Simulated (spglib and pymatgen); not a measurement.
**NaCd4As3: a form to analyse**

Input:

```cif
data_As3Cd4Na
_chemical_formula_sum 'Na1 Cd4 As3'
_space_group_name_H-M_alt 'P 1'
_space_group_IT_number 1
_cell_length_a 11.68195
_cell_length_b 11.68195
_cell_length_c 11.68195
_cell_angle_alpha 22.433
_cell_angle_beta 22.433
_cell_angle_gamma 22.433
loop_
_space_group_symop_operation_xyz
  'x, y, z'
loop_
_atom_site_label
_atom_site_type_symbol
_atom_site_fract_x
_atom_site_fract_y
_atom_site_fract_z
_atom_site_occupancy
Na1 Na 0.50000 0.50000 0.50000 1
Cd1 Cd 0.09547 0.09547 0.09547 1
Cd2 Cd 0.90453 0.90453 0.90453 1
Cd3 Cd 0.29918 0.29918 0.29918 1
Cd4 Cd 0.70082 0.70082 0.70082 1
As1 As 0.21980 0.21980 0.21980 1
As2 As 0.78020 0.78020 0.78020 1
As3 As 0.00000 0.00000 0.00000 1
```

Determine the space group and list the independent atoms.

Trigonal, point group -3m, Pearson symbol hR8; the primitive cell holds 8 atoms. Sites, in one of the equivalent choices of origin:

Space group R-3m, hexagonal axes (No. 166); a = 4.5447 Å, b = 4.5447 Å, c = 34.1504 Å, α = 90.00°, β = 90.00°, γ = 120.00°

```
atom  site  symmetry       x       y       z
----  ----  --------  ------  ------  ------
Na      3b       -3m  0.0000  0.0000  0.5000
Cd      6c        3m  0.0000  0.0000  0.0955
Cd      6c        3m  0.0000  0.0000  0.2992
As      6c        3m  0.0000  0.0000  0.2198
As      3a       -3m  0.0000  0.0000  0.0000
```

The structure is the DFT-relaxed one (GGA, GGA+U or r2SCAN) of Materials Project entry mp-1078578. By spglib and pymatgen, symprec 0.01 Å.
